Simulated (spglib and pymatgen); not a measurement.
Simulated powder pattern, Fe Kα, λ = 1.93735 Å (kinematic, ideal powder, no thermal factors, no anomalous dispersion; the 14 strongest lines at most, above 1 %, up to 2θ = 90°):

```tsv
2θ (°)	I/Imax (%)
15.03	72
19.04	28
30.33	32
33.52	58
35.69	100
37.64	77
40.72	37
40.79	40
41.31	60
41.51	25
42.32	30
44.41	18
60.88	15
63.61	17
```

To which candidate does the pattern belong?
A. KTm2Cu3Se5, Cmcm (No. 63), a = 4.0625 Å, b = 14.2857 Å, c = 16.7539 Å, α = β = γ = 90.00°
B. K2Y4Cu4Se9, C2/m (No. 12), a = 14.3584 Å, b = 4.1231 Å, c = 16.5563 Å, α = γ = 90.00°, β = 109.39°
C. K2Cu3(SeO3)4, P-1 (No. 2), a = 5.5007 Å, b = 7.4835 Å, c = 8.5759 Å, α = 96.21°, β = 108.39°, γ = 93.19°
D. K2Dy4Cu4Se9, C2/m (No. 12), a = 14.3313 Å, b = 4.1149 Å, c = 16.5198 Å, α = γ = 90.00°, β = 109.37°

C, K2Cu3(SeO3)4, P-1 (No. 2), a = 5.5007 Å, b = 7.4835 Å, c = 8.5759 Å, α = 96.21°, β = 108.39°, γ = 93.19°

Other candidates: K2Dy4Cu4Se9, DFT-relaxed, Materials Project mp-977368; KTm2Cu3Se5, DFT-relaxed, Materials Project mp-865972; K2Y4Cu4Se9, DFT-relaxed, Materials Project mp-863763.

Coordinates from mp-556074 of the Materials Project (computed, not measured). By spglib and pymatgen, symprec 0.01 Å.
